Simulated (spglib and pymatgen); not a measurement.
Simulated powder pattern, Fe Kα, λ = 1.93735 Å (kinematic, ideal powder, no thermal factors, no anomalous dispersion; the 14 strongest lines at most, above 1 %, up to 2θ = 90°):

| 2θ (°) | I/Imax (%) |
|---|---|
| 30.35 | 69 |
| 33.69 | 100 |
| 34.36 | 36 |
| 35.85 | 84 |
| 35.87 | 85 |
| 40.89 | 49 |
| 49.17 | 27 |
| 55.49 | 25 |
| 55.50 | 25 |
| 61.96 | 42 |
| 65.51 | 36 |
| 65.53 | 36 |
| 66.15 | 20 |
| 73.09 | 21 |

Task: Pick the candidate that matches the pattern.
(A) P2O5, Pnma (No. 62), a = 9.1916 Å, b = 4.8900 Å, c = 7.2068 Å, α = β = γ = 90.00°
(B) Zn3N2, Ia-3 (No. 206), a = b = c = 9.7314 Å, α = β = γ = 90.00°
(C) Zn3P2, P4₂/nmc, origin choice 1 (No. 137), a = b = 8.0364 Å, c = 11.3200 Å, α = β = γ = 90.00°
(D) ZnP2, P2₁/c (No. 14), a = 8.8076 Å, b = 7.2561 Å, c = 7.5272 Å, α = γ = 90.00°, β = 102.36°

Result: D, ZnP2, P2₁/c (No. 14), a = 8.8076 Å, b = 7.2561 Å, c = 7.5272 Å, α = γ = 90.00°, β = 102.36°

Other candidates: Zn3N2, DFT-relaxed, Materials Project mp-9460; P2O5, DFT-relaxed, Materials Project mp-2173; Zn3P2, DFT-relaxed, Materials Project mp-2071.

Coordinates from mp-1392 of the Materials Project (computed, not measured). Analysis: spglib and pymatgen, 0.01 Å.
